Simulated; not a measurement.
# Se on Ni(100): change of the work function, part 3 of 4

Wanted: Δφ(θ) for Se/Ni(100), starting from the hollow site.

Plane-wave DFT, PBE, built-in PAW.

So far, work function, upper face (eV): step 2 (the clean slab) 4.88; step 3 (37 atoms, coverage 0.111 ML, cell 3x3) 4.89.

**4. Adsorbate added, k-mesh 6×6×1, coverage 0.25 ML**

System of this step: Se/Ni(100). The cell holds 17 atoms: 16 Ni and 1 Se. Cell: a = 4.978 Å, b = 4.978 Å, c = 25.030 Å, α = 90.0°, β = 90.0°, γ = 90.0°. Vacuum lies along c.

Another coverage, to see how the dipoles act on each other as their distance changes.

input.yaml

```yaml
crystal:
  lattice:
    - [4.9780317396, 0.0, 0.0]
    - [0.0, 4.9780317396, 0.0]
    - [0.0, 0.0, 25.0296601346]
  atoms:
    - { symbol: Ni, position: [0.25, 0.25, 0.3595734002], spin: 0.76 }
    - { symbol: Ni, position: [0.0, 0.0, 0.4298899762], spin: 0.69 }
    - { symbol: Ni, position: [0.25, 0.25, 0.5010914611], spin: 0.7 }
    - { symbol: Ni, position: [0.0, 0.0, 0.5687500961], spin: 0.76 }
    - { symbol: Ni, position: [0.25, 0.75, 0.3595734002], spin: 0.76 }
    - { symbol: Ni, position: [0.0, 0.5, 0.4298899762], spin: 0.69 }
    - { symbol: Ni, position: [0.25, 0.75, 0.5010914611], spin: 0.7 }
    - { symbol: Ni, position: [0.0, 0.5, 0.5687500961], spin: 0.76 }
    - { symbol: Ni, position: [0.75, 0.25, 0.3595734002], spin: 0.76 }
    - { symbol: Ni, position: [0.5, 0.0, 0.4298899762], spin: 0.69 }
    - { symbol: Ni, position: [0.75, 0.25, 0.5010914611], spin: 0.7 }
    - { symbol: Ni, position: [0.5, 0.0, 0.5687500961], spin: 0.76 }
    - { symbol: Ni, position: [0.75, 0.75, 0.3595734002], spin: 0.76 }
    - { symbol: Ni, position: [0.5, 0.5, 0.4298899762], spin: 0.69 }
    - { symbol: Ni, position: [0.75, 0.75, 0.5010914611], spin: 0.7 }
    - { symbol: Ni, position: [0.5, 0.5, 0.5687500961], spin: 0.76 }
    - { symbol: Se, position: [0.25, 0.25, 0.6404265998] }
magnetization:
  spin_polarized: true
kpoints:
  mp_grid: { grid: [6, 6, 1] }
hamiltonian:
  xc: pbe
scf:
  occupations: { method: fermi_dirac, width: 0.1 }
  convergence: { dr2_threshold: 1.0e-08 }
efield:
  axis: 3
  dipole_correction: true
  ramp_position: 0.97
  ramp_width: 0.06
relax:
  f_tol: 0.02
  max_steps: 60
  constraints: [{ sites: [0, 1, 4, 5, 8, 9, 12, 13] }]
output:
  dos: { projected: true, e_range: [-8, 4] }
  write_potential: true
  write_density: true
  volumetric_format: npy
  elf: true
```

Command:

```sh
dft run input.yaml --threads 4 --pin off --max-ram 16384MiB --backend cpu --events-out ev --progress --plain --runs-dir out
```

Numbers of over 12 decimals in the logs are rounded to 6 here.

The log of the run:

```text
[...]
Crystal: 17 atoms, lattice volume = 620.255 Å³
Basis set: ecut = 420 eV, 12183 PW (Γ), exchange–correlation on 72×72×360 points (8 copies of the dense FFT grid, shifted against one another)
Bands: 190, of which v1, the nominal top of the filled ones, is band 152 counted from 1 (151 counted from 0)
Symmetry: 8 space group operations
k-points: 10 of 36
[...]
Starting moments: Σ|m| = 11.64 μB on 16 of 17 sites
[...]
SCF iter   1: F=—  HF=-98884.327045 eV  |F-HF|=—  |Δ(HF+E_count)|=         —  Δρ=2.16e-2 (↑1.29e-2 ↓2.16e-2)  dr2=2.04e1  dr2_m=7.27e-1  M=11.836 μB ∫|m|=12.405 μB  β_m=1.00  ethr=3.10e-3  p=-0.000 e·Å  D=-1.41e-6 V/Å  ΔV_dip=0.00 eV  dr2_dipole=6.50e-1  V_vac-E_F(+/−)=7.04/7.04 eV  ⟨swp⟩=12.3  Hψ=21580  notcnv=0  defer=174
[...]
SCF iter  16: F=-98900.384611 eV  HF=-98900.384611 eV  |F-HF|=3.74e-9  |Δ(HF+E_count)|=   2.49e-8  Δρ=7.86e-7 (↑4.29e-7 ↓7.86e-7)  dr2=5.37e-9  dr2_m=4.64e-10  M=10.751 μB ∫|m|=12.166 μB  ethr=1.34e-12  p=-0.027 e·Å  D=-7.98e-3 V/Å  ΔV_dip=0.20 eV  dr2_dipole=1.77e-11  V_vac-E_F(+/−)=5.10/4.90 eV  ⟨swp⟩=14.8  Hψ=31382  notcnv=0
SCF 1 converged in 16 iterations: F = -98900.384611 eV  dr2 = 5.37e-9
[...]
relax step   1: F+E_penalty+E_count = -98900.38461137 eV  Δ(F+E_penalty+E_count) = +0.000e0 eV  max|allowed force component| = 2.071e0 eV/Å  Δτ_max = 0.0000 Å  (16 SCF iters, accepted)
[...]
SCF iter  16: F=-98900.649903 eV  HF=-98900.649903 eV  |F-HF|=1.48e-9  |Δ(HF+E_count)|=   2.23e-9  Δρ=4.73e-7 (↑2.10e-7 ↓4.73e-7)  dr2=2.39e-9  dr2_m=2.60e-10  M=10.343 μB ∫|m|=11.690 μB  ethr=1.00e-12  p=-0.009 e·Å  D=-2.68e-3 V/Å  ΔV_dip=0.07 eV  dr2_dipole=1.33e-10  V_vac-E_F(+/−)=4.96/4.90 eV  ⟨swp⟩=11.2  Hψ=26271  notcnv=0
SCF 2 converged in 16 iterations: F = -98900.649903 eV  dr2 = 2.39e-9
relax step   2: F+E_penalty+E_count = -98900.64990265 eV  Δ(F+E_penalty+E_count) = -2.653e-1 eV  max|allowed force component| = 8.578e-1 eV/Å  Δτ_max = 0.1621 Å  (16 SCF iters, accepted)
SCF iter   1: F=—  HF=-98900.715208 eV  |F-HF|=—  |Δ(HF+E_count)|=         —  Δρ=2.70e-3 (↑2.70e-3 ↓2.38e-3)  dr2=3.84e-2  dr2_m=2.89e-2  M=10.068 μB ∫|m|=11.406 μB  β_m=1.00  ethr=1.64e-4  p=-0.009 e·Å  D=-2.68e-3 V/Å  ΔV_dip=0.07 eV  dr2_dipole=6.52e-3  V_vac-E_F(+/−)=4.95/4.88 eV  ⟨swp⟩=4.2  Hψ=9448  notcnv=0  defer=395
[...]
SCF iter  15: F=-98900.711156 eV  HF=-98900.711156 eV  |F-HF|=4.80e-10  |Δ(HF+E_count)|=   7.28e-9  Δρ=2.00e-7 (↑1.13e-7 ↓2.00e-7)  dr2=5.76e-10  dr2_m=5.06e-11  M=9.993 μB ∫|m|=11.290 μB  ethr=1.00e-12  p=-0.001 e·Å  D=-2.05e-4 V/Å  ΔV_dip=0.01 eV  dr2_dipole=4.94e-11  V_vac-E_F(+/−)=4.90/4.89 eV  ⟨swp⟩=11.3  Hψ=23726  notcnv=0
SCF 3 converged in 15 iterations: F = -98900.711156 eV  dr2 = 5.76e-10
relax step   3: F+E_penalty+E_count = -98900.71115602 eV  Δ(F+E_penalty+E_count) = -6.125e-2 eV  max|allowed force component| = 1.866e-1 eV/Å  Δτ_max = 0.0923 Å  (15 SCF iters, accepted)
[...]
relax step   4: F+E_penalty+E_count = -98900.71597342 eV  Δ(F+E_penalty+E_count) = -4.817e-3 eV  max|allowed force component| = 2.277e-2 eV/Å  Δτ_max = 0.0136 Å  (14 SCF iters, accepted)
SCF iter   1: F=—  HF=-98900.715976 eV  |F-HF|=—  |Δ(HF+E_count)|=         —  Δρ=6.48e-5 (↑4.60e-5 ↓6.48e-5)  dr2=5.95e-5  dr2_m=6.01e-6  M=9.966 μB ∫|m|=11.261 μB  β_m=1.00  ethr=5.62e-7  p=-0.002 e·Å  D=-4.39e-4 V/Å  ΔV_dip=0.01 eV  dr2_dipole=1.07e-5  V_vac-E_F(+/−)=4.90/4.89 eV  ⟨swp⟩=2.3  Hψ=6469  notcnv=0  defer=47
[...]
SCF iter  11: F=-98900.716023 eV  HF=-98900.716023 eV  |F-HF|=2.14e-9  |Δ(HF+E_count)|=   2.34e-9  Δρ=3.46e-7 (↑1.15e-7 ↓3.46e-7)  dr2=1.60e-9  dr2_m=9.37e-11  M=9.965 μB ∫|m|=11.260 μB  ethr=2.54e-12  p=-0.001 e·Å  D=-4.03e-4 V/Å  ΔV_dip=0.01 eV  dr2_dipole=1.97e-10  V_vac-E_F(+/−)=4.90/4.89 eV  ⟨swp⟩=9.3  Hψ=21819  notcnv=0
SCF 5 converged in 11 iterations: F = -98900.716023 eV  dr2 = 1.60e-9
relax step   5: F+E_penalty+E_count = -98900.71602289 eV  Δ(F+E_penalty+E_count) = -4.947e-5 eV  max|allowed force component| = 5.657e-3 eV/Å  Δτ_max = 0.0025 Å  (11 SCF iters, accepted)
[...]
SCF converged after 11 iterations
Magnetization: 9.9648 μB (156.9824 up, 147.0176 down)
Absolute magnetization: 11.2681 μB (∫|ρ↑−ρ↓|, with the PAW one-centre terms)
[...]
Per-site moments (μB) at R_I (Å): [(0.801750, 1.026719), (0.698162, 1.021779), (0.768698, 1.021779), (0.490020, 0.963754), (0.744776, 1.026719), (0.698162, 1.021779), (0.685623, 1.019940), (0.490020, 0.963754), (0.744776, 1.026719), (0.698162, 1.021779), (0.685623, 1.019940), (0.490020, 0.963754), (0.778401, 1.026719), (0.698162, 1.021779), (0.508150, 1.011294), (0.490020, 0.963754), (0.030616, 0.963754)]
Free energy (F): -98900.716023 eV
[...]
Internal energy: -98899.783013 eV  (E = F + TS)
E sigma→0 (E₀):  -98900.249518 eV
Entropy (-TS):   -0.933010 eV (-54.883 meV/atom)
Fermi energy:    2.127089 eV
Dipole field:    D = -0.000414 V/Å  (p = -0.001418 e·Å, saw-weighted, corrected)
Work function:   Φ+ = 4.9037 eV   Φ− = 4.8933 eV
[...]
--- Forces (eV/Å), atoms counted from 1 ---
  atom   1  Ni     0.00000000     0.00000000     0.31716804
  atom   2  Ni    -0.01064185    -0.01064185    -0.32932589
  atom   3  Ni     0.00000000     0.00000000     0.00308589
  atom   4  Ni    -0.00035149    -0.00035149     0.00034792
  atom   5  Ni    -0.00000000     0.00000000     0.34718309
  atom   6  Ni    -0.01064185     0.01064185    -0.32932589
  atom   7  Ni     0.00000000     0.00000000     0.00218093
  atom   8  Ni    -0.00035149     0.00035149     0.00034792
  atom   9  Ni     0.00000000     0.00000000     0.34718309
  atom  10  Ni     0.01064185    -0.01064185    -0.32932589
  atom  11  Ni    -0.00000000     0.00000000     0.00218093
  atom  12  Ni     0.00035149    -0.00035149     0.00034792
  atom  13  Ni     0.00000000     0.00000000     0.30324276
  atom  14  Ni     0.01064185     0.01064185    -0.32932589
  atom  15  Ni    -0.00000000     0.00000000    -0.00565744
  atom  16  Ni     0.00035149     0.00035149     0.00034792
  atom  17  Se     0.00000000     0.00000000    -0.00063677
  max |Σ_I F_I| component: 1.87e-5 eV/Å
--- Band table (eV; the first three rows and the last of 20) ---
  k-point 0 ↑: bands = [... 148 lower, 1.6217, 1.6800, 1.6816, 1.6822, 1.8200, 1.8200, 1.9324, 1.9615, ... 34 higher]
  k-point 1 ↑: bands = [... 148 lower, 1.5422, 1.5572, 1.5608, 1.6218, 1.6858, 1.8016, 1.8123, 2.0163, ... 34 higher]
  k-point 2 ↑: bands = [... 148 lower, 1.4787, 1.5058, 1.5195, 1.5463, 1.6014, 1.6193, 1.6260, 1.7319, ... 34 higher]
  k-point 9 ↓: bands = [... 148 lower, 1.8591, 1.9149, 2.1354, 2.1354, 2.3384, 2.3851, 2.4106, 2.4106, ... 34 higher]
--- Relaxed structure (5 steps of the walk, 5 accepted, 0 SCFs on fresh bases) ---
  F+E_penalty+E_count = -98900.71602289 eV   max|allowed force component| = 5.657e-3 eV/Å
  atoms:
    - { symbol: Ni, position: [0.250000, 0.250000, 0.3595734002] }
    - { symbol: Ni, position: [0.0, 0.0, 0.4298899762] }
    - { symbol: Ni, position: [0.250000, 0.250000, 0.499528] }
    - { symbol: Ni, position: [-0.00347874, -0.00347874, 0.570212] }
    - { symbol: Ni, position: [0.250000, 0.75, 0.3595734002] }
    - { symbol: Ni, position: [0.0, 0.500000, 0.4298899762] }
    - { symbol: Ni, position: [0.250000, 0.75, 0.500834] }
    - { symbol: Ni, position: [-0.00347874, 0.503479, 0.570212] }
    - { symbol: Ni, position: [0.75, 0.250000, 0.3595734002] }
    - { symbol: Ni, position: [0.500000, 0.0, 0.4298899762] }
    - { symbol: Ni, position: [0.75, 0.250000, 0.500834] }
    - { symbol: Ni, position: [0.503479, -0.00347874, 0.570212] }
    - { symbol: Ni, position: [0.75, 0.75, 0.3595734002] }
    - { symbol: Ni, position: [0.500000, 0.500000, 0.4298899762] }
    - { symbol: Ni, position: [0.75, 0.75, 0.501030] }
    - { symbol: Ni, position: [0.503479, 0.503479, 0.570212] }
    - { symbol: Se, position: [0.250000, 0.250000, 0.630463] }
```

The job ended after 13 min (4 threads of Arm Neoverse V1, shared host; peak memory 3.8 GiB).

The steps of the relaxation:

| step | energy less that of the first step (eV) | largest force component (eV/Å) |
| --- | --- | --- |
| 1 | 0.0000 | 2.0711 |
| 2 | -0.2653 | 0.8578 |
| 3 | -0.3265 | 0.1866 |
| 4 | -0.3314 | 0.0228 |
| 5 | -0.3314 | 0.0057 |

The run keeps the 8 symmetry operations that it works with, so distortions that break them were not tested.

The atoms that moved most (Å):

| atom | dx | dy | dz | length |
| --- | --- | --- | --- | --- |
| Se17 | 0.000 | 0.000 | -0.249 | 0.249 |
| Ni16 | 0.017 | 0.017 | 0.037 | 0.044 |
| Ni12 | 0.017 | -0.017 | 0.037 | 0.044 |
| Ni8 | -0.017 | 0.017 | 0.037 | 0.044 |
| Ni4 | -0.017 | -0.017 | 0.037 | 0.044 |
| Ni3 | 0.000 | 0.000 | -0.039 | 0.039 |
| Ni7 | 0.000 | 0.000 | -0.006 | 0.006 |
| Ni11 | 0.000 | 0.000 | -0.006 | 0.006 |

The relaxed structure:

```xyz
17
Lattice="4.9780 0.0000 0.0000 0.0000 4.9780 0.0000 0.0000 0.0000 25.0297" Properties=species:S:1:pos:R:3
Ni    1.2445    1.2445    9.0000
Ni    0.0000    0.0000   10.7600
Ni    1.2445    1.2445   12.5030
Ni   -0.0173   -0.0173   14.2722
Ni    1.2445    3.7335    9.0000
Ni    0.0000    2.4890   10.7600
Ni    1.2445    3.7335   12.5357
Ni   -0.0173    2.5063   14.2722
Ni    3.7335    1.2445    9.0000
Ni    2.4890    0.0000   10.7600
Ni    3.7335    1.2445   12.5357
Ni    2.5063   -0.0173   14.2722
Ni    3.7335    3.7335    9.0000
Ni    2.4890    2.4890   10.7600
Ni    3.7335    3.7335   12.5406
Ni    2.5063    2.5063   14.2722
Se    1.2445    1.2445   15.7803
```

This step gave:

```
energy at zero smearing   : -98900.2495 eV
total moment              : 9.965 μB
work function, upper face : 4.904 eV
dipole along the normal   : -0.001418 e·Å
```

The density of states has structure finer than the step of the table below, so its rows give means over 0.25 eV, whole bins alone (the curve runs from -8 to 1.98 eV). Peaks (eV: height): total -2.440: 53.5, -2.140: 56.5, -1.650: 60.7, -1.560: 56.6, -1.200: 54.0, -0.900: 63.0, -0.690: 66.3; up -2.140: 40.3, -1.950: 39.6, -1.650: 30.7, -1.110: 32.9, -0.900: 36.0, -0.690: 41.3, -0.600: 42.2; down -2.440: 39.3, -1.770: 31.0, -1.560: 35.8, -0.180: 31.2, -0.030: 32.9, 0.210: 32.4, 0.270: 30.8.

Table of density of states by energy, zero at the Fermi level; means over each step; values in states/eV a cell:

| energy (eV) | total | up | down |
| --- | --- | --- | --- |
| -7.75 | 1.15 | 0.576 | 0.572 |
| -7.50 | 1.10 | 0.552 | 0.546 |
| -7.25 | 1.17 | 0.590 | 0.583 |
| -7.00 | 1.15 | 0.583 | 0.569 |
| -6.75 | 1.32 | 0.661 | 0.658 |
| -6.50 | 2.72 | 1.37 | 1.34 |
| -6.25 | 3.16 | 1.60 | 1.56 |
| -6.00 | 2.23 | 1.18 | 1.05 |
| -5.75 | 3.33 | 1.70 | 1.63 |
| -5.50 | 3.50 | 1.93 | 1.57 |
| -5.25 | 4.55 | 2.44 | 2.11 |
| -5.00 | 5.12 | 2.67 | 2.45 |
| -4.75 | 9.39 | 6.04 | 3.35 |
| -4.50 | 11.5 | 7.08 | 4.37 |
| -4.25 | 16.1 | 9.92 | 6.14 |
| -4.00 | 15.7 | 8.06 | 7.63 |
| -3.75 | 22.8 | 16.6 | 6.24 |
| -3.50 | 19.4 | 13.4 | 5.95 |
| -3.25 | 29.2 | 12.5 | 16.7 |
| -3.00 | 29.3 | 16.1 | 13.2 |
| -2.75 | 28.6 | 15.7 | 12.9 |
| -2.50 | 32.2 | 17.4 | 14.8 |
| -2.25 | 46.5 | 30.6 | 15.9 |
| -2.00 | 35.7 | 20.4 | 15.3 |
| -1.75 | 39.0 | 19.6 | 19.4 |
| -1.50 | 44.2 | 20.3 | 23.9 |
| -1.25 | 45.9 | 26.4 | 19.5 |
| -1.00 | 50.0 | 28.0 | 22.0 |
| -0.75 | 56.2 | 32.4 | 23.9 |
| -0.50 | 42.3 | 18.7 | 23.7 |
| -0.25 | 31.7 | 6.74 | 24.9 |
| 0.00 | 27.8 | 4.38 | 23.4 |
| 0.25 | 24.4 | 2.81 | 21.6 |
| 0.50 | 11.3 | 3.17 | 8.13 |
| 0.75 | 5.40 | 2.20 | 3.20 |
| 1.00 | 7.16 | 3.45 | 3.71 |
| 1.25 | 5.30 | 3.30 | 2.00 |
| 1.50 | 6.84 | 2.84 | 4.00 |
| 1.75 | 4.90 | 1.60 | 3.29 |

Projected DOS per atom over height of the atomic layer and energy from the Fermi level. Layers: Ni4 Ni4 Ni4 Ni4 Se from below.

Ten even steps from '_' (0.02 states/eV) to '@' (3.96 states/eV), each cell a mean:
```
__________
__________
__________
::::::::..
++======..
##++**##..
@@**++%%__
%%****##__
**====**__
++****++..
--======::
::====--..
::==--....
..::::..--
__......==
________::
__________
__________
__________
__________
__________
__________
```
Columns: height of the atomic layer (Å) from 9 to 15.8 (not evenly spaced); rows upwards: energy from the Fermi level (eV) from -7.96 to 1.95.

Projected DOS per atom, spin up over height of the atomic layer and energy from the Fermi level. Layers: Ni4 Ni4 Ni4 Ni4 Se from below.

Ten even steps from '_' (0.01 states/eV) to '@' (2.25 states/eV), each cell a mean:
```
__________
__________
__________
__________
____......
++++++++..
@@****%%__
##++++**__
##----++__
**####**..
========::
::--==--..
::++==::..
..--::..::
__......==
________::
__________
__________
__________
__________
__________
__________
```
Columns: height of the atomic layer (Å) from 9 to 15.8 (not evenly spaced); rows upwards: energy from the Fermi level (eV) from -7.96 to 1.95.

Projected DOS per atom, spin down over height of the atomic layer and energy from the Fermi level. Layers: Ni4 Ni4 Ni4 Ni4 Se from below.

Ten even steps from '_' (0.01 states/eV) to '@' (1.91 states/eV), each cell a mean:
```
__________
__________
________..
======--::
@@####**__
@@****%%__
%%**++%%__
%%****##__
==++++++__
==++====..
::--====::
::++++::..
..::::....
..::::..==
____....==
________..
__________
__________
__________
__________
__________
__________
```
Columns: height of the atomic layer (Å) from 9 to 15.8 (not evenly spaced); rows upwards: energy from the Fermi level (eV) from -7.96 to 1.95.

Site moment by atom:

| atom | site moment (μB) |
| --- | --- |
| Ni1 | 0.802 |
| Ni2 | 0.698 |
| Ni3 | 0.769 |
| Ni4 | 0.490 |
| Ni5 | 0.745 |
| Ni6 | 0.698 |
| Ni7 | 0.686 |
| Ni8 | 0.490 |
| Ni9 | 0.745 |
| Ni10 | 0.698 |
| Ni11 | 0.686 |
| Ni12 | 0.490 |
| Ni13 | 0.778 |
| Ni14 | 0.698 |
| Ni15 | 0.508 |
| Ni16 | 0.490 |
| Se17 | 0.031 |

Spin density in the ca plane at fractional y = 0.250, with atoms of Ni and Se within 0.2 Å of it.

Ten even steps from '0' (0.0 e/Å³) to '9' (2.3 e/Å³), each cell a mean:
```
00000000000000000000000000000000000000000000
00000100000000010000000000000000000000000000
00001650000000164000000000000000000000000000
00001650000000164000000000000000000000000000
00000110000000010000000000000000000000000000
00000000000000000000000000000000000000000000
00000000000000000000000000000000000000000000
00000000000000000000000000000000000000000000
00000330000000132000000000000000000000000000
00001871000000294000000000000000000000000000
00000320000000132000000000000000000000000000
00000000000000000000000000000000000000000000
00000000000000000000000000000000000000000000
```
Columns run along c (16.0 Å, from fractional 0.28 to 0.92 of the cell), rows up along a (5.0 Å). Atoms in or near the plane, at fractional coordinates: Ni at (0.36, 0.25), Ni at (0.50, 0.25), Ni at (0.36, 0.75), Ni at (0.50, 0.75), Se at (0.63, 0.25).

Electrostatic potential energy in the ca plane at fractional y = 0.250, with atoms of Ni and Se within 0.2 Å of it. With pseudopotentials it is smooth inside the atoms' cores, unlike the true potential.

Ten even steps from '0' (-57 eV) to '9' (7 eV), each cell a mean:
```
99998888999999888999999999999999999999999999
99985226899998423699999999999999999999999999
99972003799996100489999999999999999999999999
99972003799996100489999999999999999999999999
99985236899998523799999999999999999999999999
99998888999999878999999999999999999999999999
99999889999999988999999888999999999999999999
99997557999998756899998666799999999999999999
99983004899996201589986677689999999999999999
99971002799995000489986787679999999999999999
99983004899996201589986677689999999999999999
99997568999998756899998666799999999999999999
99999899999999989999999988999999999999999999
```
Columns run along c (16.0 Å, from fractional 0.28 to 0.92 of the cell; values clipped at the 3rd and 97th percentile), rows up along a (5.0 Å). Atoms in or near the plane, at fractional coordinates: Ni at (0.36, 0.25), Ni at (0.50, 0.25), Ni at (0.36, 0.75), Ni at (0.50, 0.75), Se at (0.63, 0.25).

ELF in the ca plane at fractional y = 0.250, with atoms of Ni and Se within 0.2 Å of it. It is the smooth field of the valence electrons, not physical close to the nuclei.

Values, 7 rows by 16 columns, each cell a mean:
```
0.11 0.20 0.23 0.25 0.26 0.23 0.23 0.25 0.25 0.24 0.10 0.01 0.00 0.00 0.00 0.00
0.09 0.29 0.43 0.22 0.21 0.47 0.26 0.25 0.13 0.03 0.00 0.00 0.00 0.00 0.00 0.00
0.11 0.20 0.25 0.24 0.24 0.26 0.23 0.25 0.21 0.15 0.05 0.01 0.00 0.00 0.00 0.00
0.14 0.23 0.23 0.26 0.28 0.22 0.26 0.25 0.54 0.66 0.40 0.06 0.00 0.00 0.00 0.00
0.10 0.23 0.32 0.23 0.23 0.35 0.22 0.30 0.58 0.73 0.70 0.15 0.01 0.00 0.00 0.00
0.10 0.26 0.38 0.22 0.22 0.42 0.23 0.30 0.52 0.69 0.73 0.17 0.01 0.00 0.00 0.00
0.13 0.22 0.23 0.26 0.27 0.22 0.25 0.26 0.61 0.74 0.49 0.08 0.00 0.00 0.00 0.00
```
Columns run along c (16.0 Å, from fractional 0.28 to 0.92 of the cell), rows up along a (5.0 Å). Atoms in or near the plane, at fractional coordinates: Ni at (0.36, 0.25), Ni at (0.50, 0.25), Ni at (0.36, 0.75), Ni at (0.50, 0.75), Se at (0.63, 0.25).

The relaxation took 5 steps and lowered the energy by 0.33 eV; the largest force on the free atoms ends at 0.0057 eV/Å.

The covered face has 4.90 eV, +0.02 eV against the clean one; the bare back face has moved by +0.01 eV, a measure of how thin the slab is.

(Part 3 of 4 ends here.)

[Logs are printed without paths, hosts, clocks, repeated set-up lines and the standing remarks that a program may print on its own settings, such as how far it seeks lower states.]

[Hosts, paths, dates, database ids (printed as entryN), source tags and the programs' standing remarks are cut or masked in the printed files.]

[Maps of the electrostatic potential energy from the program leave out the sawtooth potential of an applied field or a dipole correction, so their vacuum need not be flat; planar profiles and work functions include it.]
